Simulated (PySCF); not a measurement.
Calculation: PBE0-D4/def2-TZVP run with PySCF. All species are isolated molecules in the gas phase. One relaxed conformer stands for a flexible species; it need not be the lowest. Excitations are Tamm–Dancoff values on a coarser integration grid. The basis has no diffuse functions, so Rydberg states are missing or too high.

Reference species (SMILES): `B/C=C/C(=C)N` (neutral, multiplicity 1).

```json
{
  "HOMO": "-6.47 eV",
  "S1 excitation (TDA)": "3.94 eV",
  "S1 oscillator strength": "0.254",
  "HOMO–LUMO gap": "4.26 eV"
}
```

After one change: the HOMO rises by 0.81 eV; the S1 excitation (TDA) falls by 0.59 eV; the S1 oscillator strength drops by 0.204; the HOMO–LUMO gap falls by 0.26 eV.

Problem. What was changed between the two runs? The new species is one of these.
A) `B/C=C(\N)C=C`
B) `BC(=C)/C=C/N`
C) `B/C(C=C)=C\N`
D) `B/C=C\C=C/N`

Solution. B, `BC(=C)/C=C/N`
